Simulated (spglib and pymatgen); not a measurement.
Ce$_{2}$Ga$_{3}$Cu: one structure

An unreduced description of a crystal follows.

```
CELL_PARAMETERS angstrom
      1.77818    -1.11648    -3.82025
      6.52462     4.16663     1.81926
      7.14777     1.65815     5.32952
ATOMIC_POSITIONS crystal
  Ce 0.41330 0.48479 0.05257
  Ce 0.41330 0.95202 0.05257
  Cu 0.74664 0.06578 0.71924
  Ga 0.74664 0.51986 0.71924
  Ga 0.07997 0.36704 0.38591
  Ga 0.07997 0.91904 0.38591
```

**Question.** Find the space group, the conventional cell and the occupied Wyckoff positions.

**Answer.** Trigonal, point group 3m, Pearson symbol hP6; the primitive cell holds 6 atoms. Sites, in one of the equivalent choices of origin:

Space group P3m1 (No. 156); a = 4.359 Å, b = 4.359 Å, c = 7.952 Å, α = 90.00°, β = 90.00°, γ = 120.00°

| atom | site | symmetry | x | y | z |
|---|---|---|---|---|---|
| Ce | 1b | 3m. | 0.3333 | 0.6667 | 0.7339 |
| Ce | 1b | 3m. | 0.3333 | 0.6667 | 0.2667 |
| Ga | 1c | 3m. | 0.6667 | 0.3333 | 0.4823 |
| Ga | 1c | 3m. | 0.6667 | 0.3333 | 0.0343 |
| Ga | 1a | 3m. | 0.0000 | 0.0000 | 0.9684 |
| Cu | 1a | 3m. | 0.0000 | 0.0000 | 0.5144 |

Coordinates from mp-1226999 of the Materials Project (computed, not measured). By spglib and pymatgen, symprec 0.01 Å.
